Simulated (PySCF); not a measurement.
Gas-phase reaction: S + 2 C₃H₈ ⇌ (CH₃)₂S + C₄H₁₀ (n-butane)

Computed with PySCF (xtb for GFN2) and rigid-rotor harmonic-oscillator thermochemistry at 1 bar. S°(298 K) at PBE0/def2-TZVP differs from the NASA 1993 table for C₄H₁₀ (n-butane) (-9 J/mol/K); whether the harmonic model or the table's entry is off was not settled. † marks an energy on the PBE0/def2-TZVP geometry and frequencies; other levels use their own. 6-31G* has spherical d functions here. Open shells (unrestricted): S (multiplicity 3, electronic degeneracy 9); the rest are closed-shell singlets. GFN2 has no spin-polarisation term. Spin-orbit splitting is ignored; it lowers the true energy and changes the entropy of S. B3LYP is the form with VWN-RPA correlation. The harmonic model lacks anharmonicity and excited electronic states, which grow with temperature; levels with a mode under 35 cm⁻¹ are left out. Internal rotation in C₃H₈, (CH₃)₂S, C₄H₁₀ (n-butane) is treated as a harmonic vibration of one conformer, which makes the entropy rough.

ΔH° and ΔS° at 298 K: B3LYP/def2-TZVP† -215 kJ, -124 J/K; GFN2-xTB -235 kJ, -120 J/K; HF/6-31G* -77 kJ, -125 J/K; HF/def2-TZVP† -91 kJ, -124 J/K.

Task: With the heat capacities included, give log10 K (1 bar) at 600, 800, 1400, 1800, 2000 K from B3LYP/def2-TZVP†, GFN2-xTB, HF/6-31G*, HF/def2-TZVP†.

Result: 
| T (K) | B3LYP/def2-TZVP† | GFN2-xTB | HF/6-31G* | HF/def2-TZVP† |
|---|---|---|---|---|
| 600 | 12.3 | 14.2 | 0.2 | 1.5 |
| 800 | 7.6 | 9.2 | -1.5 | -0.4 |
| 1400 | 1.7 | 2.7 | -3.5 | -2.9 |
| 1800 | 0.0 | 0.8 | -4.1 | -3.6 |
| 2000 | -0.6 | 0.2 | -4.3 | -3.8 |
